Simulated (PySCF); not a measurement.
Gas-phase reaction: 3 AlH₂Cl + 3 AlCl + 2 NO₂ = 2 AlCl₃.NH₃ + 4 AlO

Energies from PySCF, thermal terms from the rigid-rotor harmonic-oscillator model, ideal gas at 1 bar. † marks an energy on the PBE0/def2-TZVP geometry and frequencies; other levels use their own. Open shells (unrestricted): NO₂ (multiplicity 2), AlO (multiplicity 2); the rest are closed-shell singlets. B3LYP is the form with VWN-RPA correlation. Adducts (AlCl₃.NH₃) have no counterpoise correction, and HF, PBE, BLYP, B3LYP and PBE0 lack dispersion. AlH₂Cl: computed as isolated molecules; such fragments, hydroxides, amides, oligomers or adducts are transient or little studied in the gas.

PBE0/def2-TZVP gives ΔH°(298 K) = -717 kJ.

Problem. What do PBE0/def2-SVP†, M06-2X/def2-TZVP†, B3LYP/def2-TZVP† give?

Solution. PBE0/def2-SVP†: -634 kJ; M06-2X/def2-TZVP†: -820 kJ; B3LYP/def2-TZVP†: -717 kJ. For scale, ΔH°(298 K) is -717 kJ at this level, -746 kJ at ωB97M-V/def2-TZVP†, and runs from -820 to -624 kJ over the 14 levels computed († marks an energy on the PBE0/def2-TZVP geometry).
